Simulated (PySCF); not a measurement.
Gas-phase reaction: AlCH3 + 2 H2 + 2 CH = Al(CH3)3

Computed with PySCF and rigid-rotor harmonic-oscillator thermochemistry at 1 bar. † marks an energy on the PBE0/def2-TZVP geometry and frequencies. Open shells (unrestricted): CH (multiplicity 2); the rest are closed-shell singlets. Spin-orbit splitting is ignored; it lowers the true energy and changes the entropy of CH. B3LYP is the form with VWN-RPA correlation. AlCH3: computed as isolated molecules; such fragments, hydroxides, amides, oligomers or adducts are transient or little studied in the gas. Warning, spin contamination: CH (B3LYP/def2-TZVP†, BLYP/def2-TZVP†, M06-2X/def2-TZVP†, PBE/def2-TZVP†, PBE0/def2-SVP†, LDA/def2-TZVP†, ωB97X-V/def2-TZVP†).

| level | ΔH°(298 K), kJ |
|---|---|
| B3LYP/def2-TZVP† | ___ |
| BLYP/def2-TZVP† | -1362 |
| M06-2X/def2-TZVP† | -1443 |
| PBE/def2-TZVP† | -1478 |
| PBE0/def2-SVP† | -1515 |
| LDA/def2-TZVP† | ___ |
| ωB97X-V/def2-TZVP† | ___ |

**Question.** Fill in the missing entries.

**Answer.** 
- B3LYP/def2-TZVP†, ΔH°(298 K), kJ: -1395
- LDA/def2-TZVP†, ΔH°(298 K), kJ: -1689
- ωB97X-V/def2-TZVP†, ΔH°(298 K), kJ: -1456
